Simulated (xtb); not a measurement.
ClO$_{3}$Re (SMILES [O]=[Re](=[O])(=[O])[Cl]), singlet, at a GFN2-xTB geometry (such geometries of metal compounds can be far from the true shape), atoms displaced at random by about 0.06 Å a coordinate; xtb with GFN2-xTB.

xtb was given this input:
```
$ xtb mol.xyz --gfn 2 --chrg 0 --uhf 0 --ohess --json

# file mol.xyz
5

Re     0.09614028    -0.01923710    -0.08425889
O      1.13993735     1.29563170     0.25880714
O      0.92834322    -1.52638029     0.23767100
O     -0.41075705     0.16052977    -1.53801670
Cl    -1.56689690     0.16065595     0.99148258
```

Output, abridged:

```
   ID    Z sym.   atoms
    1   75 Re     1
    2    8 O      2-4
    3   17 Cl     5

           -------------------------------------------------
          |                Calculation Setup                |
           -------------------------------------------------

           -------------------------------------------------
          |                 G F N 2 - x T B                 |
           -------------------------------------------------

          ...................................................
          :                      SETUP                      :
          :.................................................:
          :  # basis functions                  32          :
          :  # atomic orbitals                  30          :
          :  # shells                           12          :
          :  # electrons                        32          :
          :  max. iterations                   250          :
          :  Hamiltonian                  GFN2-xTB          :
          :  restarted?                      false          :
          :  GBSA solvation                  false          :
          :  PC potential                    false          :
          :  electronic temp.          300.0000000     K    :
          :  accuracy                    1.0000000          :
          :  -> integral cutoff          0.2500000E+02      :
          :  -> integral neglect         0.1000000E-07      :
          :  -> SCF convergence          0.1000000E-05 Eh   :
          :  -> wf. convergence          0.1000000E-03 e    :
          :  Broyden damping             0.4000000          :
          :  net charge                          0          :
          :  unpaired electrons                  0          :
          ...................................................

 iter      E             dE          RMSdq      gap      omega  full diag
   1    -19.8678658 -0.198679E+02  0.934E+00    2.62       0.0  T
   2    -19.8908223 -0.229564E-01  0.117E+01    3.58       1.0  T
   3    -20.0369999 -0.146178E+00  0.548E+00    3.10       1.0  T
   4    -20.0325441  0.445586E-02  0.509E+00    3.35       1.0  T
   5    -20.0489862 -0.164422E-01  0.159E+00    3.11       1.0  T
   6    -20.0492808 -0.294561E-03  0.581E-01    3.13       1.0  T
   7    -20.0492359  0.448992E-04  0.542E-01    3.13       1.0  T
   8    -20.0493451 -0.109186E-03  0.227E-01    3.16       1.0  T
   9    -20.0493761 -0.310278E-04  0.130E-01    3.16       1.0  T
[...]
         :: total energy             -19.953395726679 Eh    ::
 * total energy  :   -19.9533957 Eh     change       -0.6242047E-09 Eh
 * total energy  :   -19.9817245 Eh     change       -0.2832876E-01 Eh
 * total energy  :   -19.9838717 Eh     change       -0.2147218E-02 Eh
 * total energy  :   -19.9840075 Eh     change       -0.1358318E-03 Eh
 * total energy  :   -19.9840502 Eh     change       -0.4263002E-04 Eh
 * total energy  :   -19.9840558 Eh     change       -0.5673611E-05 Eh
 * total energy  :   -19.9840570 Eh     change       -0.1176443E-05 Eh
   *** GEOMETRY OPTIMIZATION CONVERGED AFTER 7 ITERATIONS ***
         :: total energy             -19.984057016186 Eh    ::
[...]
   ------------------------------------------------------------------------
       1    174.48    -0.71159 ( 99.33%)    -0.68616 (  0.67%)    -0.71142
       2    174.54    -0.71140 ( 99.33%)    -0.68606 (  0.67%)    -0.71123
       3    210.11    -0.60905 ( 99.68%)    -0.63114 (  0.32%)    -0.60912
       4    261.21    -0.49305 ( 99.87%)    -0.56668 (  0.13%)    -0.49315
       5    261.31    -0.49284 ( 99.87%)    -0.56656 (  0.13%)    -0.49294
   ------------------------------------------------------------------------

   temp. (K)  partition function   enthalpy   heat capacity  entropy
                                   cal/mol     cal/K/mol   cal/K/mol   J/K/mol
 298.15  VIB   11.7                 1998.888     12.090     11.588
         ROT  0.621E+05              888.752      2.981     24.914
         INT  0.725E+06             2887.641     15.071     36.502
         TR   0.428E+28             1481.254      4.968     42.656
         TOT                        4368.8945    20.0394    79.1571   331.1934

       T/K    H(0)-H(T)+PV         H(T)/Eh          T*S/Eh         G(T)/Eh
   ------------------------------------------------------------------------
    298.15    0.696228E-02    0.163893E-01    0.376101E-01   -0.212208E-01
   ------------------------------------------------------------------------

         :::::::::::::::::::::::::::::::::::::::::::::::::::::
         ::                  THERMODYNAMIC                  ::
         :::::::::::::::::::::::::::::::::::::::::::::::::::::
         :: total free energy         -20.005277840389 Eh   ::
         ::.................................................::
         :: total energy              -19.984057016188 Eh   ::
         :: zero point energy           0.009426996947 Eh   ::
         :: G(RRHO) w/o ZPVE           -0.030647821148 Eh   ::
         :: G(RRHO) contrib.           -0.021220824201 Eh   ::
         :::::::::::::::::::::::::::::::::::::::::::::::::::::

optimized geometry written to: xtbopt.xyz

           -------------------------------------------------
          | TOTAL ENERGY              -19.984057016188 Eh   |
          | TOTAL ENTHALPY            -19.967667742757 Eh   |
          | TOTAL FREE ENERGY         -20.005277840389 Eh   |
          | GRADIENT NORM               0.000369820067 Eh/α |
          | HOMO-LUMO GAP               3.521462511303 eV   |
           -------------------------------------------------

normal termination of xtb
```
